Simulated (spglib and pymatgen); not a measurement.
Sm2MnSbO7: a form to analyse

Space group Imma (No. 74); a = 7.242 Å, b = 7.572 Å, c = 10.502 Å, α = β = γ = 90.00°

```tsv
atom	site	symmetry	x	y	z
Sm	4d	.2/m.	0.2500	0.2500	0.7500
Sm	4b	2/m..	0.0000	0.0000	0.5000
Mn	4c	.2/m.	0.2500	0.2500	0.2500
Sb	4a	2/m..	0.0000	0.0000	0.0000
O	4e	mm2	0.0000	0.2500	0.6223
O	4e	mm2	0.0000	0.7500	0.0755
O	4e	mm2	0.0000	0.2500	0.3289
O	16j	1	0.2044	0.0341	0.1251
```

Problem. List the strongest reflections for Co Kα radiation (λ = 1.79026 Å).

Solution. Simulated powder pattern, Co Kα, λ = 1.79026 Å (kinematic, ideal powder, no thermal factors, no anomalous dispersion; the 30 strongest lines at most, above 1 %, up to 2θ = 90°):

| 2θ (°) | d (Å) | I/Imax (%) | hkl |
|---|---|---|---|
| 16.76 | 6.142 | 17 | (011) |
| 19.63 | 5.251 | 3.5 | (002) |
| 27.35 | 3.786 | 2.2 | (020) |
| 32.72 | 3.177 | 2.4 | (013) |
| 33.35 | 3.119 | 5.7 | (211) |
| 33.89 | 3.071 | 100 | (022) |
| 34.95 | 2.981 | 93 | (202) |
| 39.87 | 2.625 | 21 | (004) |
| 40.01 | 2.617 | 40 | (220) |
| 42.78 | 2.454 | 3.8 | (031) |
| 43.38 | 2.422 | 2.3 | (123) |
| 44.02 | 2.388 | 7.6 | (213) |
| 44.94 | 2.342 | 1.7 | (222) |
| 52.29 | 2.031 | 3.4 | (231) |
| 52.50 | 2.024 | 1.8 | (015) |
| 56.44 | 1.893 | 17 | (040) |
| 57.76 | 1.853 | 59 | (224) |
| 59.26 | 1.810 | 14 | (400) |
| 60.30 | 1.782 | 1.8 | (233) |
| 60.88 | 1.767 | 1.4 | (215) |
| 62.06 | 1.737 | 1.5 | (411) |
| 68.13 | 1.598 | 28 | (242) |
| 68.59 | 1.589 | 14 | (026) |
| 69.23 | 1.576 | 13 | (206) |
| 70.05 | 1.560 | 25 | (422) |
| 71.32 | 1.535 | 9.3 | (044) |
| 73.82 | 1.490 | 9.0 | (404) |
| 85.98 | 1.313 | 4.5 | (008) |
| 86.34 | 1.308 | 9.2 | (440) |
| 87.24 | 1.298 | 1.4 | (253) |

Structure: Materials Project mp-1219206, relaxed with DFT. (spglib and pymatgen; tolerance 0.01 Å.)
